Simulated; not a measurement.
Input and output of a self-consistent single point for Pt (P6_3/mmc, 4 atoms in the cell) (unnamed code).

Computed with PBE, PAW files at level accurate (plane waves; the unnamed code).

```
CELL_PARAMETERS angstrom
      2.78571     0.00000     0.00000
     -1.39285     2.41250     0.00000
      0.00000     0.00000     8.96304
ATOMIC_POSITIONS crystal
  Pt 0.00000 0.00000 0.00000
  Pt 0.00000 0.00000 0.50000
  Pt 0.33333 0.66667 0.25000
  Pt 0.66667 0.33333 0.75000
```

Reference input (self-consistent single point, DFT, PBE, plane waves, default PAW files): basis.ecutwfc = 420 eV; kpoints.mp_grid.grid = 18 18 5; hamiltonian.xc = pbe; hamiltonian.pseudopotentials = {kind: paw} (the program's default PAW files); scf.occupations.method = fermi_dirac; scf.occupations.width = 0.136 eV. This run's input differs from it in these lines:

Input for the unnamed code:
```diff
@@ -10,4 +10,2 @@
     - { symbol: Pt, position: [0.66666700, 0.33333300, 0.75000000] }
-basis:
-  ecutwfc: 420.0
 kpoints:
@@ -16,3 +14,3 @@
   xc: pbe
-  pseudopotentials: { kind: paw }
+  pseudopotentials: { kind: paw, level: accurate }
 scf:
```

The program printed (abridged):

```
SCF iter   1: F=—  HF=-50209.585329 eV  |F-HF|=—  |Δ(HF+E_count)|=         —  Δρ=8.65e-2  dr2=4.14e0  ethr=3.10e-3  ⟨swp⟩=6.0  Hψ=16232  notcnv=0  defer=23
all-band conjugate gradients solve this SCF's bands
preconditioner: auto → Kerker (q_TF=auto, 2.811 Å⁻¹)
SCF iter   2: F=—  HF=-50208.639992 eV  |F-HF|=—  |Δ(HF+E_count)|=   9.45e-1  Δρ=4.73e-2  dr2=1.21e0  ethr=3.10e-3  ⟨swp⟩=3.0  Hψ=8621  notcnv=0  defer=73
   [... lines left out ...]
SCF iter   4: F=—  HF=-50208.289457 eV  |F-HF|=—  |Δ(HF+E_count)|=   7.65e-5  Δρ=1.03e-3  dr2=4.02e-4  ethr=1.75e-5  ⟨swp⟩=2.5  Hψ=9582  notcnv=0  defer=72
SCF iter   5: F=—  HF=-50208.289553 eV  |F-HF|=—  |Δ(HF+E_count)|=   9.62e-5  Δρ=2.82e-4  dr2=3.57e-5  ethr=5.58e-7  ⟨swp⟩=2.1  Hψ=7031  notcnv=0  defer=72
SCF iter   6: F=—  HF=-50208.289691 eV  |F-HF|=—  |Δ(HF+E_count)|=   1.38e-4  Δρ=5.63e-5  dr2=1.35e-6  ethr=4.96e-8  ⟨swp⟩=2.3  Hψ=8759  notcnv=0  defer=72
SCF iter   7: F=-50208.289691 eV  HF=-50208.289691 eV  |F-HF|=9.89e-9  |Δ(HF+E_count)|=   2.04e-7  Δρ=9.40e-6  dr2=3.70e-8  ethr=1.39e-10  ⟨swp⟩=9.3  Hψ=21854  notcnv=0
SCF 1 converged in 7 iterations: F = -50208.289691 eV  dr2 = 3.70e-8
Free energy (F): -50208.289691 eV
Internal energy: -50207.901977 eV  (E = F + TS)
E sigma→0 (E₀):  -50208.095834 eV
Entropy (-TS):   -0.387715 eV (-96.929 meV/atom)
Fermi energy:    23.552602 eV
--- Forces (eV/Å), atoms counted from 1 ---
  atom   1  Pt    -0.00000000     0.00000000    -0.00000000
   [... zero for the other atoms too ...]
--- Stress (GPa, compression-positive) ---
       10.081940       0.000000      -0.000000
       -0.000000      10.081940      -0.000000
       -0.000000      -0.000000      16.173239
  P = ⅓ Tr σ = 12.1124 GPa (121.124 kbar)
  The stress holds the Pulay correction. Without it, at fixed plane waves, as pw.x and ABINIT print it: P = 12.1090 GPa
```

The run converged in 7 iterations. Against the reference run the pressure moves little (12.04 to 12.11 GPa). The full log also holds: “WARN basis.ecutwfc = 900 eV, the default”.

The starting cell was generated: these elements placed on a structure prototype, without a prior relaxation; it need not be a known phase or ordering of this composition. Spin polarisation is off. With a pressure of about 12 GPa the cell is away from its equilibrium volume at this level. The unnamed code's pressure includes its estimate of the finite-basis (Pulay) stress.
